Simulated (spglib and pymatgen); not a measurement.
Nb₃Br₈: trigonal, a = 7.1506 Å, b = 7.1506 Å, c = 41.0929 Å, α = 90.00°, β = 90.00°, γ = 120.00°.

**Question.** Give the spacings of the planes (3 -1 3) and (102) and the angle between them.

**Answer.** d(3 -1 3) = 2.307 Å, d(102) = 5.929 Å, angle between normals 19.9°; both lie in the zone [-2 -3 1].

**Question.** Compute d for (011) and (1 0 -1) and their interplanar angle.

**Answer.** d(011) = 6.123 Å, d(1 0 -1) = 6.123 Å, angle between normals 62.2°; both lie in the zone [-1 1 -1].

**Question.** Compute d for (233) and (2 3 -2) and their interplanar angle.

**Answer.** d(233) = 1.413 Å, d(2 3 -2) = 1.417 Å, angle between normals 9.9°; both lie in the zone [-3 2 0].

Structure: Materials Project mp-27771, relaxed with DFT. (spglib and pymatgen; tolerance 0.01 Å.)
